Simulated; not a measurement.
A geometry optimisation was started from the structure below. Bi(CH3)3, start shape: trigonal planar.

```xyz
13

Bi     0.0000     0.0000     0.0000
C      2.2413     0.0000     0.0000
H      2.6052     0.0000     1.0275
H      2.6052    -0.8898    -0.5137
H      2.6052     0.8898    -0.5137
C     -1.1207     1.9411     0.0000
H     -1.3026     2.2562    -1.0275
H     -2.0732     1.8113     0.5137
H     -0.5320     2.7011     0.5137
C     -1.1207    -1.9411     0.0000
H     -1.3026    -2.2562    -1.0275
H     -0.5320    -2.7011     0.5137
H     -2.0732    -1.8113     0.5137
```
Charge 0, spin multiplicity 1.

Q: Describe the outcome of relaxing it with B3LYP (VWN5)-D3(BJ)/def2-TZVP with def2 ECPs, restricted.

A: After 19 energy evaluations the energy has fallen by 286.2 kJ/mol and the intended bonds are there, in a shape that is pyramidal, angles summing to 279°. The end point (Cs): first-order saddle, 100i cm⁻¹. The lowest imaginary mode moves mainly H4, H5, H3. The symmetry of the start probably held the run here.
Displaced along the imaginary mode, the structure relaxes by a further 2.41 kJ/mol and now the bonds are those of the previous point, in a shape that is pyramidal, angles summing to 279° (now against before: another conformation, C–Bi–C–H torsions 46/47° against 13/47°). The end point (C3v): minimum.

Final distances Bi1–C2 2.280 Å, Bi1–C6 2.280 Å, Bi1–C10 2.280 Å; angles at Bi1 93, 93, 93°.

Spin–orbit coupling is left out, which matters for heavy atoms. Bonds are judged by distance (1.2 times the sum of covalent radii, 1.32 for bridging hydrogen, 1.5 where pieces are held stiffly; atoms across a flat four-ring of two O, N, S or halogen bridges, and doubly bridged s-block atoms, are not joined).
